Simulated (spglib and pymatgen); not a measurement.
Film: Ca(Cu2P)2, P4₂/mnm (No. 136), a = b = 7.2490 Å, c = 3.7769 Å, α = β = γ = 90.00°.

Substrate: Pt, Fm-3m (No. 225), a = b = c = 3.9432 Å, α = β = γ = 90.00°; face (110).

Task: Find a small coincidence cell for low-index faces of Ca(Cu2P)2 on Pt (110), and its misfit.

Result: Several could match; the one computed here: lattice matching after Zur and McGill, cells up to 250 Å², about 3 % in length and 1 % in angle, strain as put on the film; geometry alone, chemistry at the interface ignored.

```csv
film face,film meshes,substrate meshes,area (Å²),side 1 (Å),side 2 (Å),angle (°),strain 1 (%),strain 2 (%)
(001),none,–,–,–,–,–,–,–
(100),8,19,208.9,13.08,16.02,85.7,-2.8,-2.0
(110),none,–,–,–,–,–,–,–
(101),none,–,–,–,–,–,–,–
```

Pt: The structure is the DFT-relaxed one (GGA, GGA+U or r2SCAN) of Materials Project entry mp-126.

Coordinates from mp-22295 of the Materials Project (computed, not measured). Worked out with spglib and pymatgen to 0.01 Å.
